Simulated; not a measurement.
# Phonons of LaPdAu in the AlB2 type, part 2 of 3

Question: is the lattice of LaPdAu in the AlB2 type stable, and if so, what are its coupling constant and resistivity?

DFT PBE, scalar-relativistic, plane waves, PAW; PAW set soft_1.

So far. Step 2 (Rough relaxation): The largest force is now zero by symmetry and the largest stress component 0.14 GPa. Step 3 (Relaxing cell and atoms): The largest force is now zero by symmetry and the largest stress component 0.031 GPa. The relaxed cell has a = 4.684, c = 3.770 Å (conventional setting).

The structure was built from a prototype and need not be the compound's stable phase.

**4. Relaxing tightly for phonons**

No force is left; the cell is relaxed once more with another smearing and tight thresholds.

input.yaml reads:

```yaml
crystal:
  lattice:
    - [4.6838242632, -3.1989e-06, 0.0]
    - [-2.3419093612, 4.0563123983, 0.0]
    - [0.0, 0.0, 3.7703328936]
  atoms:
    - { symbol: La, position: [0.0, 0.0, 0.0] }
    - { symbol: Au, position: [0.3333333333, 0.6666666667, 0.5] }
    - { symbol: Pd, position: [0.6666666667, 0.3333333333, 0.5] }
kpoints:
  mp_grid: { grid: [6, 6, 8] }
hamiltonian:
  xc: pbe
  pseudopotentials: { kind: paw, paw: { folder: soft_1 } }
scf:
  occupations: { method: methfessel_paxton, width: 0.2 }
output:
  forces: true
  stress: true
  eigenvalues: true
relax:
  adjacent_minimum: "off"
  f_tol: 0.001
  max_steps: 60
  cell: { stress_tol: 0.01 }
```

Run with:

```sh
dft run input.yaml --threads 4 --pin off --max-ram 12288MiB --backend cpu --events-out ev --progress --plain --runs-dir out
```

Numbers of over 12 decimals in the logs are rounded to 6 here.

Output:

```text
[the first part of the log is left out]
  E_vxc        = -582.144221  (∫ρ·V_xc dr)
  E_paw        = -18959.766902  (= ΣΔE_a)
  E_vpaw       = -898.284825  (= ΣTr[D̂ρ^β])
  E_aug_tail   = 0.001798  (compensation charges beyond the density's cutoff)
  E_ewald      = -5550.699465
  E_smearing   = 0.005184  (= −TS)
  E_closure    = -0.000000  (closes the sum)
  Σ components = -26376.811638   (vs F -26376.811638, Δ=0.00e0)
[...]
--- Stress (GPa, compression-positive) ---
       -0.000030      -0.000000       0.000000
       -0.000000      -0.000030       0.000000
        0.000000       0.000000      -0.001100
  P = ⅓ Tr σ = -0.0004 GPa (-0.004 kbar)
--- Band table (eV; the first three rows and the last of 35) ---
[...]
--- Relaxed structure (4 steps of the walk, 4 accepted, 1 SCFs on fresh bases) ---
[...]
cell:  # Å, volume = 71.7758 Å³
    - [4.674622, -3.1926564962034833e-6, 0.0]
    - [-2.337308, 4.048343, 0.0]
    - [0.0, 0.0, 3.792752]
  atoms:
    - { symbol: La, position: [0, 0, 0.0] }
    - { symbol: Au, position: [0.333333, 0.666667, 0.5] }
    - { symbol: Pd, position: [0.666667, 0.333333, 0.5] }
```

The job ended after 16 s (4 threads of Intel Xeon Platinum 8488C (Sapphire Rapids), shared host; peak memory 0.59 GiB; 62 s of CPU time).

The steps of the relaxation:

```csv
step,energy less that of the first step (eV),largest force component (eV/Å),pressure (GPa),volume (Å³)
1,0.0000,0.0000,-0.03,71.63
2,-0.0006,0.0000,0.07,71.71
3,-0.0006,0.0000,-0.05,71.83
4,-0.0006,0.0000,0.00,71.78
5,-0.0006,0.0000,0.00,71.78
```

The log counts 1 steps on a newly chosen plane-wave basis, not all of them marked here; energy and pressure can jump at such steps.

```csv
"conventional cell, symmetrised",before,after,change
a (Å),4.684,4.675,-0.2 %
b (Å),4.684,4.675,-0.2 %
c (Å),3.770,3.793,+0.6 %
volume (Å³/atom),23.88,23.93,+0.2 %
```

The relaxed structure:

```xyz
3
Lattice="4.6746 0.0000 0.0000 -2.3373 4.0483 0.0000 0.0000 0.0000 3.7928" Properties=species:S:1:pos:R:3 pbc="T T T"
La    0.0000    0.0000    0.0000
Au    0.0000    2.6989    1.8964
Pd    2.3373    1.3494    1.8964
```

This step gave:

```
pressure        : -3.87e-4 GPa
volume per atom : 23.93 Å³/atom
```

The largest force is now zero by symmetry and the largest stress component 0.0011 GPa, small enough for phonons.

**5. Phonons by linear response: q 2×2×2, k 4×4×4**

Couplings are defined for a stable lattice alone, so phonons come first.

input.yaml reads:

```yaml
crystal:
  lattice:
    - [4.6746223494, -3.1927e-06, 0.0]
    - [-2.3373084098, 4.048343304, 0.0]
    - [0.0, 0.0, 3.7927516722]
  atoms:
    - { symbol: La, position: [0.0, 0.0, 0.0] }
    - { symbol: Au, position: [0.3333333333, 0.6666666667, 0.5] }
    - { symbol: Pd, position: [0.6666666667, 0.3333333333, 0.5] }
kpoints:
  mp_grid: { grid: [4, 4, 4] }
hamiltonian:
  xc: pbe
  pseudopotentials: { kind: paw, paw: { folder: soft_1 } }
scf:
  occupations: { method: methfessel_paxton, width: 0.2 }
output:
  eigenvalues: true
phonons:
  method: dfpt
  qmesh: [2, 2, 2]
  temperatures: { t_max: 1000, t_step: 50 }
  qpath:
    path:
      - [[0.0, 0.0, 0.0], [0.5, 0.0, 0.0], [0.33333333, 0.33333333, 0.0], [0.0, 0.0, 0.0], [0.0, 0.0, 0.5], [0.5, 0.0, 0.5], [0.33333333, 0.33333333, 0.5], [0.0, 0.0, 0.5]]
      - [[0.5, 0.0, 0.5], [0.5, 0.0, 0.0]]
      - [[0.33333333, 0.33333333, 0.5], [0.33333333, 0.33333333, 0.0]]
    npoints: 10
```

Output:

```text
Warning: phonons: the dynamical matrix that this run interpolates holds no multipole term above the dipole-dipole one, and a site of this crystal is no centre of inversion, so its interpolated transverse optical and acoustic branches and sound speeds can stay off near Gamma, and the density of states and the thermodynamics with them. What a run solves at a wave vector of phonons.qpoints, Gamma apart, where the deck admits one, is free of this, and under fd what a larger phonons.supercell samples
[...]
Crystal: 3 atoms, lattice volume = 71.776 Å³
Basis set: ecut = 420 eV, 1387 PW (Γ), exchange–correlation on 64×64×54 points (8 copies of the dense FFT grid, shifted against one another)
Bands: 29, of which v1, the nominal top of the filled ones, is band 24 counted from 1 (23 counted from 0)
Symmetry: 12 space group operations
k-points: 12 of 64 (time reversal used)
[...]
SCF iter   1: F=—  HF=-26405.101867 eV  |F-HF|=—  |Δ(HF+E_count)|=         —  Δρ=1.06e0  dr2=1.44e3  ethr=3.10e-3  ⟨swp⟩=4.3  Hψ=2363  notcnv=0
automatic band count: the SCF goes on with 34 bands, as 29 were too few: they end inside the smearing window of the response
[...]
SCF iter   2: F=—  HF=-26381.489688 eV  |F-HF|=—  |Δ(HF+E_count)|=    2.36e1  S|Δr|=    0.00e0  Δρ=3.26e-1  dr2=1.38e2  ethr=3.10e-3  ⟨swp⟩=3.0  Hψ=919  notcnv=0  defer=16
[...]
SCF iter  19: F=-26376.795736 eV  HF=-26376.795736 eV  |F-HF|=1.46e-11  |Δ(HF+E_count)|=  3.64e-12  S|Δr|=    0.00e0  Δρ=6.69e-8  dr2=6.91e-12  ethr=1.00e-12  ⟨swp⟩=8.0  Hψ=1911  notcnv=0
SCF 1 converged in 19 iterations: F = -26376.795736 eV  dr2 = 6.91e-12
[...]
SCF iter   1: F=—  HF=-26376.795723 eV  |F-HF|=—  |Δ(HF+E_count)|=         —  Δρ=2.22e-7  dr2=4.67e-11  ethr=2.47e-8  ⟨swp⟩=4.0  Hψ=2560  notcnv=0
eigensolver tolerance schedule: the retry pair's looser diagonalisation over-reported the residual by 253529.60 of it (diagonalisation noise at an unbounded share of the residual, at the tolerance the schedule requests for it); recorded, not acted on — ethr = c·dr2/N_el stays at c = 1.0e-1
[...]
SCF iter   2: F=—  HF=-26376.795736 eV  |F-HF|=—  |Δ(HF+E_count)|=   1.29e-5  S|Δr|=    0.00e0  Δρ=1.23e-7  dr2=1.74e-11  ethr=1.00e-12  ⟨swp⟩=3.9  Hψ=998  notcnv=0
SCF iter   3: F=-26376.795736 eV  HF=-26376.795736 eV  |F-HF|=7.28e-12  |Δ(HF+E_count)|=    0.00e0  S|Δr|=    0.00e0  Δρ=7.53e-8  dr2=5.50e-12  ethr=1.00e-12  ⟨swp⟩=3.4  Hψ=777  notcnv=0
SCF 2 converged in 3 iterations: F = -26376.795736 eV  dr2 = 5.50e-12
phonons: the bands overlap, so this run is a metal and interpolates without the dipole-dipole term. If the crystal is really an insulator or semiconductor, its LO-TO splitting is missing
NSCF: frozen V_eff on 12 k-points
[...]
DFPT response loops at q = (0, 0, 0) (fractional): preconditioner auto → Kerker (q_TF=auto, 2.551 Å⁻¹) (partly filled bands, converged f_vac=0.000); β = 1.00, the filter's whole step (`scf.mixing.beta` (0.50) is not read by the response loops under this deck's `scf.mixing.preconditioner`; to damp them name `kerker` or `kerker_dos`, under which they read `scf.mixing.beta`, and type it under 1.00, their step now; both keys bind the ground state too); Broyden in place of MSR1
[...]
SCF converged after 19 iterations
Stability not checked: this state was not tested for a lower state beside it, because cold or Methfessel-Paxton smearing, or corrected tetrahedra, fill the levels in a way that the test cannot read (fill_not_monotonic; see scf.lower_state_search)
Free energy (F): -26376.795736 eV
[...]
Internal energy: -26376.790122 eV  (E = F + TS)
E sigma→0 (E₀):  -26376.794332 eV
Entropy (-TS):   -0.005614 eV (-1.871 meV/atom)
Fermi energy:    14.507846 eV
Step filling:    the computed levels leave a gap of 0.0265 eV = 0.1 smearing widths at the electron count; against every level under it full and every level over it empty, smearing changes F+E_penalty+E_count by -7.626 meV and its σ→0 estimate by -6.223 meV
[...]
--- Band table (eV; the first three rows and the last of 12) ---
  k-point 0: bands = [... 20 lower, 11.8576, 12.3528, 12.3528, 14.9600, 14.9600, 15.4205, 16.1722, 16.2441, ... 6 higher]
  k-point 1: bands = [... 20 lower, 12.2845, 12.3986, 12.3986, 15.4956, 15.6618, 15.6618, 16.0104, 16.1281, ... 6 higher]
  k-point 2: bands = [... 20 lower, 12.3793, 12.3793, 12.4683, 13.2789, 15.9968, 15.9968, 16.0449, 16.2244, ... 6 higher]
  k-point 11: bands = [... 20 lower, 12.4714, 12.5019, 13.2507, 13.6740, 14.8680, 15.2144, 15.8611, 16.1691, ... 6 higher]
--- Phonons (Γ-DFPT): 6 representative perturbations + reference (Σ response iterations 18) ---
  ASR residual: 4.815e-5 → 0.000e0 eV/Å²; symmetrization residual: 3.128e-5 eV/Å²
  ASR residual per site (eV/Å²): 2.49e-5 3.33e-5 4.81e-5
  Γ frequencies (cm⁻¹): -45.48 0.00 0.00 0.00 77.05 83.70 83.70 148.93 148.93
--- Phonons (arbitrary-q DFPT): 4 irreducible q on the 2×2×2 mesh ---
  q = [0.0000, 0.0000, 0.0000] (star 1, of the zone-centre solve; hermiticity 8.87e-6, symmetrization 1.97e-7): -45.48 -0.00 -0.00 0.00 77.05 83.70 83.70 148.93 148.93
  q = [0.0000, 0.0000, -0.5000] (star 1, 6 solved perturbations in 126 linear systems a pass and spin channel, the states on 30 of 64 k-point pairs; hermiticity 1.58e-5, symmetrization 1.13e-6): -43.91 47.72 47.72 58.81 58.81 60.56 96.87 152.16 152.16
[...]
sum rule: each row above includes the acoustic sum rule's correction from the zone centre's row sums; it moved no ω² by more than (0.35 cm⁻¹)²
  mesh force constants: q→R imaginary residual 1.69e-17; ASR residual 4.815e-5 → 0.000e0 eV/Å²; symmetrization residual 3.553e-15 eV/Å²
  interpolated dispersion: 93 rows × 9 modes
  density of states and harmonic sums: on the 16×16×16 q-mesh, interpolated from the force constants of a 2×2×2 supercell (no non-analytic term)
  largest difference from the sums on the solved wave vectors: F 2.55e-1 eV, S 3.19e-4 and C_V 6.46e-5 eV/K
  zero-point energy: 0.041404 eV/cell   skipped modes (ω ≤ 0): 276, of them read as no rigid motion or as one in doubt: 273 (1.002e0 modes/cell left out, lowest -45.48 cm⁻¹)   left out of the sums: 1.11e-1 of the cell's modes: C_V's classical limit lies that fraction below 3 k_B per atom; for a crystal, a wire or a layer, F and S can be off by more, and a phonons.interpolated_qmesh denser along its periods is the remedy for the sampling
```

The job ended after 36 s (4 threads; peak memory 0.75 GiB).

In the SCF lines HF is the Harris–Foulkes energy and dr2 the Hartree energy of the density residual, in eV; the loop may stop once dr2 is under the threshold and the program's other checks hold. Hψ counts applications of the Hamiltonian.

This step gave:

| Item | Value |
| --- | --- |
| share of imaginary modes in the plain interpolation between solved wavevectors | 0.1101 |
| highest frequency, solved or plainly interpolated | 163.8 cm⁻¹ |

Solved on the 2×2×2 mesh alone; all other wavevectors are interpolated. The phonon branches at the labelled points (cm⁻¹):

```csv
point,branch 1,branch 2,branch 3,branch 4,branch 5,branch 6,branch 7,branch 8,branch 9
Γ,-46,0,0,0,77,84,84,149,149
halfway,-20,6,28,58,75,79,86,145,154
M,-13,34,43,69,79,79,95,139,158
halfway,-16,38,45,67,78,84,99,132,160
K,-20,42,47,72,78,80,108,125,162
halfway,2,10,32,60,79,80,86,142,156
Γ,-46,0,0,0,77,84,84,149,149
halfway,-45,26,26,44,75,75,87,151,151
A,-44,48,48,59,59,61,97,152,152
halfway,-37,36,37,61,67,70,103,146,157
L,-27,-6,24,73,74,78,107,138,161
halfway,-26,-14,4,70,77,89,108,132,162
H,-28,-26,8,69,78,102,107,124,164
halfway,-35,30,32,67,68,72,105,143,158
A,-44,48,48,59,59,61,97,152,152
jump to L,-27,-6,24,73,74,78,107,138,161
halfway,16,19,33,72,76,83,96,138,159
M,-13,34,43,69,79,79,95,139,158
jump to H,-28,-26,8,69,78,102,107,124,164
halfway,-25,23,33,71,79,94,105,124,163
K,-20,42,47,72,78,80,108,125,162
```

The phonon branches as a text plot (rows in cm⁻¹):

```
    159 |    **********             *************   *************
    151 |****          *************            ****
    142 |  *****      **            *****     **    ******
    133 |       **  **                   *   *
    125 |         **                      ***             *******
    116 |
    107 |         **                ************    **    *******
     98 |      ***  *           ****      ***   ****  *  ** *
     90 |   ***      **       **         *   *         **    **
     81 |*********************         ** ****      *************
     72 |   ****  **          **    *************   *************
     64 |       **  ***         ******         *****
     55 |   *          *       *****             ***
     46 |  *  *******   *     *  ***             ***     *     **
     37 |    **********      * **   **          *      ***   ****
     29 | * *         ** *  * *      ***       *      ***     *
     20 |  * *          *   **          *     *     ***    ***
     11 |**            *** *          *   ****      * **  *
      2 |****         *  ***           * *
     -6 |    *       *                  **              *
    -15 |     ****  *                                *   *  *
    -24 |   *     **   *               *******      *     *******
    -32 |  *            *            **       **
    -41 |**              ************           ****
         Γ     M   K      Γ      A      L  H      A|L    M|H    K
```

Among the solved wavevectors the lowest mode, translations apart, is -45.5 cm⁻¹, imaginary.

(Part 2 of 3 ends here.)

[Logs are printed without paths, hosts, clocks, repeated set-up lines and the standing remarks that a program may print on its own settings, such as how far it seeks lower states.]

[Hosts, paths, dates, database ids (printed as entryN), source tags and the programs' standing remarks are cut or masked in the printed files.]
